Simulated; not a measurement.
Cartesian coordinates (Å):
SMILES: O=CC=C
```xyz
8

C     -1.2168    -0.0785     0.0725
C      0.0246    -0.2952    -0.3565
C      1.1821     0.2611     0.3591
O      2.3312     0.1020     0.0228
H     -2.0818    -0.4788    -0.4395
H     -1.4041     0.5147     0.9613
H      0.2378    -0.8841    -1.2413
H      0.9271     0.8587     1.2600
```
Charge 0, spin multiplicity 1.

These are frozen-core CCSD(T)/def2-TZVPP // B3LYP-D3(BJ)/def2-TZVP run with values and carry that method's errors. The restricted HF reference is unstable towards unrestricted orbitals.

| Property | Value |
|---|---|
| HF energy | -190.84106 Ha |
| MP2 correlation energy | -0.70474 Ha |

Estimate the CCSD correlation energy, the (T) correction, the total energy and the T1 diagnostic.


```json
{
  "CCSD correlation energy": "-0.72748 Ha",
  "(T) correction": "-0.03332 Ha",
  "CCSD(T) total energy": "-191.60186 Ha",
  "T1 diagnostic": "0.015"
}
```
